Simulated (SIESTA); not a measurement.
A self-consistent single point of Ru (P-1, 2 atoms in the cell) with SIESTA.

Method of the run: VDW LMKLL, numerical atomic orbitals TZP, PseudoDojo PBE standard norm-conserving potentials (rewritten from UPF to PSML) (SIESTA 5.4.2).

```yaml
crystal:
  lattice:
    - [2.70783, 0.00000, 0.00000]
    - [-1.35391, 2.34505, 0.00000]
    - [0.00000, 0.00000, 4.26810]
  atoms:
    - { symbol: Ru, position: [0.33554, 0.66488, 0.24988] }
    - { symbol: Ru, position: [0.66446, 0.33511, 0.75012] }
```

Reference input (self-consistent single point, DFT, GGA PBE, numerical atomic orbitals TZP, PseudoDojo PBE standard norm-conserving potentials (rewritten from UPF to PSML)): XC.functional = GGA; XC.authors = PBE; potentials = PseudoDojo PBE standard; PAO.BasisSize = TZP; PAO.EnergyShift = 0.01 Ry; MeshCutoff = 350 Ry; kgrid.MonkhorstPack = 11 11 6; OccupationFunction = FD; ElectronicTemperature = 0.1 eV; MaxSCFIterations = 150; SCF.Mixer.Method = Pulay; SCF.Mixer.Weight = 0.25. This run's input differs from it in these lines:

```diff
@@ -21,4 +21,4 @@
 
-XC.functional                GGA
-XC.authors                   PBE
+XC.functional                VDW
+XC.authors                   LMKLL
 PAO.BasisSize                TZP
```

Log, with long lists cut:

```
        iscf     Eharris(eV)        E_KS(eV)     FreeEng(eV)     dDmax    Ef(eV) dHmax(eV)
   scf:    1    -5498.739921    -5516.799844    -5516.855122  1.482274 -1.453718  7.248479
   scf:    2    -5521.158096    -5519.187392    -5519.245308  0.249016 -2.398006  3.577831
   scf:    3    -5520.305356    -5519.955033    -5520.015569  0.204129 -3.336282  0.062503
   scf:    4    -5519.955250    -5519.955460    -5520.015901  0.009926 -3.315925  0.066386
   scf:    5    -5519.955731    -5519.955625    -5520.016093  0.003814 -3.337598  0.015735
   scf:    6    -5519.955641    -5519.955634    -5520.016103  0.000668 -3.341137  0.005950
   scf:    7    -5519.955637    -5519.955636    -5520.016104  0.000389 -3.343079  0.001400
   scf:    8    -5519.955635    -5519.955636    -5520.016104  0.000035 -3.343257  0.000806
SCF Convergence by DM+H criterion
max |DM_out - DM_in|         :     0.0000347662
max |H_out - H_in|      (eV) :     0.0008061054
SCF cycle converged after 8 iterations

Using DM_out to compute the final energy and forces

siesta: E_KS(eV) =            -5519.9556

siesta: E_KS - E_eggbox =     -5519.9556

siesta: Atomic forces (eV/Ang):
     1   -0.127280    0.064643    0.018823
     2    0.127280   -0.064643   -0.018823
   Tot    0.000000   -0.000000    0.000000
   Max    0.127280
   Res    0.083133    sqrt( Sum f_i^2 / 3N )
   Max    0.127280    constrained

Stress tensor Voigt[x,y,z,yz,xz,xy] (kbar):     -295.49     -290.21     -335.91        0.19       -0.02        4.70
(Free)E + p*V (eV/cell)    -5514.8194
Target enthalpy (eV/cell)    -5520.0161

siesta: Program's energy decomposition (eV):
siesta: FreeEng =     -5520.016104

   [... lines left out ...]
siesta:    -0.184432    0.002935   -0.000013
siesta:     0.002935   -0.181137    0.000119
siesta:    -0.000013    0.000119   -0.209658

siesta: Cell volume =         27.102421 Ang**3

siesta: Pressure (static):
siesta:                Solid            Molecule  Units
siesta:           0.00208834          0.00206422  Ry/Bohr**3
siesta:           0.19174214          0.18952840  eV/Ang**3
siesta:         307.20476931        303.65796863  kBar
```

The run converged in 8 iterations. Against the reference run the pressure goes from 5.43 to 30.72 GPa and the largest force goes from 0.129 to 0.144 eV/Å. The full log also holds: “xc_check: WARNING: Pseudopotential generated with GGA PBE functional”.

The starting cell comes from a database of computed structures (which also holds hypothetical and non-ambient phases and stackings), without a prior relaxation at this level. Its atoms were displaced at random from the sites of space group no. 194. Spin polarisation is off. Values carry the incompleteness of an atom-centred basis. With a pressure of about 31 GPa the cell is away from its equilibrium volume at this level.

Cost on one core of a shared machine: roughly 30 s.
